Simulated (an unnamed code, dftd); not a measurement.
Reaction: C3H8O (SMILES CC(C)O) → C2H5O (SMILES O[CH]C, doublet) + CH3 (SMILES [CH3], doublet) (the C-C bond breaks)
Each species at its own B3LYP-D3(BJ)/def2-TZVP minimum (unnamed code), one conformer.

Property: bond dissociation energy (0 K, harmonic B3LYP-D3(BJ) zero-point energies), in kcal/mol. Radicals and triplets start from unrestricted determinants; spin-orbit coupling is neglected. Correlated methods leave the cores frozen. Rows without X2C or -DK are non-relativistic. CBS(X,Y): correlation extrapolated as X^-3, Hartree-Fock from the larger set. A bracket is a step between two methods taken in the basis named. The functionals are non-relativistic, so their misses hold any scalar relativity. Double hybrids freeze cores in their MP2 part. '+ core + X2C': CCSD(T) terms for core correlation (cc-pwCVTZ) and scalar relativity (cc-pVTZ-DK).

| level | program | bond dissociation energy (kcal/mol) | difference against the last row |
|---|---|---|---|
| PBE-D4/def2-TZVPD | unnamed code + dftd4 | 81.4 | -4.0 |
| r2SCAN/def2-TZVPD | unnamed code | 75.2 | -10.2 |
| B3LYP-D4/def2-TZVPD | unnamed code + dftd4 | 78.4 | -7.0 |
| PBE0-D4/def2-TZVPD | unnamed code + dftd4 | 81.1 | -4.3 |
| PBE0/def2-TZVPD | unnamed code | 79.6 | -5.8 |
| B2PLYP/def2-TZVPD | unnamed code | 79.8 | -5.6 |
| MP2/cc-pVTZ | unnamed code | 88.4 | 3.0 |
| MP2/cc-pVQZ | unnamed code | 89.4 | 4.0 |
| MP2/CBS(cc-pVTZ,cc-pVQZ) | unnamed code | 90.3 | 4.9 |
| CCSD/CBS(cc-pVTZ,cc-pVQZ) | unnamed code | 82.7 | -2.7 |
| CCSD(T)/CBS(cc-pVTZ,cc-pVQZ) + core + X2C | unnamed code | 85.6 | 0.2 |
| CCSDT(Q)/cc-pVDZ | unnamed code | 82.2 | -3.2 |
| CCSD(T)/CBS(cc-pVTZ,cc-pVQZ) + [CCSDT(Q) - CCSD(T)]/cc-pVDZ + core + X2C | unnamed code | 85.4 | 0.0 |
